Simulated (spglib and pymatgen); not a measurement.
Space group Pmmn, origin choice 1 (No. 59); a = 4.2442 Å, b = 5.2573 Å, c = 4.4888 Å, α = β = γ = 90.00°

```tsv
atom	site	symmetry	x	y	z
Ni	2b	mm2	0.5000	0.0000	0.3160
Ni	4e	m..	0.0000	0.2506	0.1717
Sb	2a	mm2	0.0000	0.0000	0.6780
```

All Ni atoms are moved by 0.15 Å along [010], the rest is kept.

Q: Which space group has the crystal after this change?

A: Orthorhombic, point group mm2 (order 4, from 8), Pearson symbol oP8. Sites in one of the equivalent settings:

Space group Pmn2₁ (No. 31); a = 4.2442 Å, b = 4.4888 Å, c = 5.2573 Å, α = β = γ = 90.00°

```
atom  site  symmetry       x       y       z
----  ----  --------  ------  ------  ------
Ni      2a       m..  0.0000  0.3160  0.4715
Ni      2a       m..  0.0000  0.8283  0.2221
Ni      2a       m..  0.5000  0.1717  0.2209
Sb      2a       m..  0.0000  0.3220  0.0000
```

The structure is the DFT-relaxed one (GGA, GGA+U or r2SCAN) of Materials Project entry mp-672371. Analysis: spglib and pymatgen, 0.01 Å.
